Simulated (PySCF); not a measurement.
Gas-phase reaction: SnHCl3 + Cl = SnCl3 + HCl

Method: PySCF energies plus ideal-gas RRHO corrections (1 bar). † marks an energy on the PBE0/def2-TZVP geometry and frequencies. MP2 freezes the core. Open shells (unrestricted): Cl (multiplicity 2), SnCl3 (multiplicity 2); the rest are closed-shell singlets. Spin-orbit splitting is ignored; it lowers the true energy and changes the entropy of Cl. B3LYP is the form with VWN-RPA correlation. Sn: scalar-relativistic def2 core potential, no spin-orbit coupling. SnHCl3, SnCl3: computed as isolated molecules; such fragments, hydroxides, amides, oligomers or adducts are transient or little studied in the gas. MP2 isn't extrapolated to the basis-set limit.

MP2/def2-TZVPP† gives ΔH°(298 K) = -137 kJ.

### Question
What do LDA/def2-TZVP†, B3LYP/def2-TZVP†, BLYP/def2-TZVP† give?

### Answer
LDA/def2-TZVP†: -185 kJ; B3LYP/def2-TZVP†: -150 kJ; BLYP/def2-TZVP†: -165 kJ. For scale, ΔH°(298 K) is -137 kJ at this level, -140 kJ at ωB97M-V/def2-TZVP†, and runs from -236 to -81 kJ over the 17 levels computed.
